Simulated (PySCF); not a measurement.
Gas-phase reaction: CH₂ + C₂H₅ ⇌ C₃H₇ (i-propyl)

Method: PySCF energies (xtb for GFN2) plus ideal-gas RRHO corrections (1 bar). 'Table' is the NASA 1993 thermochemical table (part measured, part estimated). S°(298 K) at PBE0/def2-TZVP differs from the NASA 1993 table for C₂H₅ (+9 J/mol/K); whether the harmonic model or the table's entry is off was not settled. † marks an energy on the PBE0/def2-TZVP geometry and frequencies; other levels use their own. 6-31G* has spherical d functions here. Open shells (unrestricted): CH₂ (multiplicity 3), C₂H₅ (multiplicity 2), C₃H₇ (i-propyl) (multiplicity 2). GFN2 has no spin-polarisation term. The harmonic model lacks anharmonicity and excited electronic states, which grow with temperature; levels with a mode under 35 cm⁻¹ are left out. Internal rotation in C₂H₅, C₃H₇ (i-propyl) is treated as a harmonic vibration of one conformer, which makes the entropy rough. The table's entry may be an old estimate for CH₂, C₂H₅, C₃H₇ (i-propyl) (not checked at source).

ΔH° and ΔS° at 298 K: table -414 kJ, -152 J/K; BLYP/def2-TZVP† -408 kJ, -158 J/K; GFN2-xTB -591 kJ, -153 J/K; HF/6-31G* -282 kJ, -161 J/K.

### Question
With the heat capacities included, give log10 K at 500, 1200, 1400, 1800, 2500 K for each.

### Answer
| T (K) | table | BLYP/def2-TZVP† | GFN2-xTB | HF/6-31G* |
|---|---|---|---|---|
| 500 | 35.2 | 34.3 | 53.7 | 21.0 |
| 1200 | 9.8 | 9.3 | 17.5 | 3.7 |
| 1400 | 7.2 | 6.8 | 13.8 | 1.9 |
| 1800 | 3.7 | 3.5 | 9.0 | -0.4 |
| 2500 | 0.4 | 0.3 | 4.3 | -2.6 |
Ten kJ in ΔG° is worth 1.04 decades in K at 500 K and 0.21 at 2500 K. Holding ΔH° and ΔS° at their 298 K values would give 0.7 (table), 0.3 (BLYP/def2-TZVP†), 4.3 (GFN2-xTB) at 2500 K.
